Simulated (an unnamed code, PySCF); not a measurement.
C2H2, SMILES C=[C] (connectivity only; charge and spin as stated), neutral, multiplicity 1. Atoms are numbered in the order given.

```xyz
4

C      0.0000     0.0000    -0.4904
C      0.0000     0.0000     0.8001
H      0.0000    -0.9401    -1.0390
H      0.0000     0.9401    -1.0390
```

Coordinates come from a PBE0-D3(BJ)/def2-TZVPD optimisation. The isomer is the one that the SMILES or the coordinates give; other isomers of the formula were not compared.

Two levels are set side by side: PBE-D3(BJ)/def2-TZVPD (unnamed code) and PBE0-D3(BJ)/def2-TZVPD (unnamed code). Each level has its own optimised geometry; the coordinates shown are those of the second. Frequencies come from the Hessian of PySCF at each geometry. Differences are taken from unrounded values.

| quantity | PBE0-D3(BJ) | PBE-D3(BJ) | PBE-D3(BJ) minus PBE0-D3(BJ) |
|---|---|---|---|
| mean bond length (Å) | 1.156 | 1.164 | 0.008 |
| bond C1–C2 (Å) | 1.290 | 1.299 | 0.008 |
| bond C1–H3 (Å) | 1.088 | 1.097 | 0.008 |
| bond C1–H4 (Å) | 1.088 | 1.097 | 0.008 |
| highest harmonic wavenumber (cm⁻¹) | 3220 | 3123 | -97 |
| mean harmonic wavenumber (cm⁻¹) | 1719 | 1650 | -68 |
| zero-point energy (kcal/mol) | 14.74 | 14.15 | -0.59 |

GGA bonds tend to be longer and softer than those of functionals with exact exchange. Differences between two approximate levels are no errors against the true value.
